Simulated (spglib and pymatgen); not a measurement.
Simulated powder pattern, Cu Kα, λ = 1.54184 Å (kinematic, ideal powder, no thermal factors, no anomalous dispersion; the 14 strongest lines at most, above 1 %, up to 2θ = 90°):

```json
[
 {"2θ (°)": "19.15", "I/Imax (%)": "29"},
 {"2θ (°)": "19.39", "I/Imax (%)": "92"},
 {"2θ (°)": "20.28", "I/Imax (%)": "43"},
 {"2θ (°)": "22.59", "I/Imax (%)": "72"},
 {"2θ (°)": "23.87", "I/Imax (%)": "25"},
 {"2θ (°)": "24.02", "I/Imax (%)": "34"},
 {"2θ (°)": "25.77", "I/Imax (%)": "26"},
 {"2θ (°)": "26.71", "I/Imax (%)": "46"},
 {"2θ (°)": "27.54", "I/Imax (%)": "100"},
 {"2θ (°)": "34.50", "I/Imax (%)": "35"},
 {"2θ (°)": "35.04", "I/Imax (%)": "25"},
 {"2θ (°)": "46.13", "I/Imax (%)": "22"},
 {"2θ (°)": "49.18", "I/Imax (%)": "26"},
 {"2θ (°)": "51.54", "I/Imax (%)": "25"}
]
```

Task: To which candidate does the pattern belong?
(A) S, P2/c (No. 13), a = 8.4292 Å, b = 13.3806 Å, c = 9.5189 Å, α = γ = 90.00°, β = 123.12°
(B) S, Fddd, origin choice 1 (No. 70), a = 10.7682 Å, b = 13.1349 Å, c = 24.8979 Å, α = β = γ = 90.00°
(C) S, P2₁/c (No. 14), a = 10.8082 Å, b = 7.4097 Å, c = 16.0940 Å, α = γ = 90.00°, β = 129.58°
(D) S, Pnnm (No. 58), a = 4.8107 Å, b = 9.2691 Å, c = 14.9089 Å, α = β = γ = 90.00°

Result: D, S, Pnnm (No. 58), a = 4.8107 Å, b = 9.2691 Å, c = 14.9089 Å, α = β = γ = 90.00°

Other candidates: S, DFT-relaxed, Materials Project mp-77; S, DFT-relaxed, Materials Project mp-96; S, DFT-relaxed, Materials Project mp-557488.

The structure is the DFT-relaxed one (GGA, GGA+U or r2SCAN) of Materials Project entry mp-558014. Analysis: spglib and pymatgen, 0.01 Å.
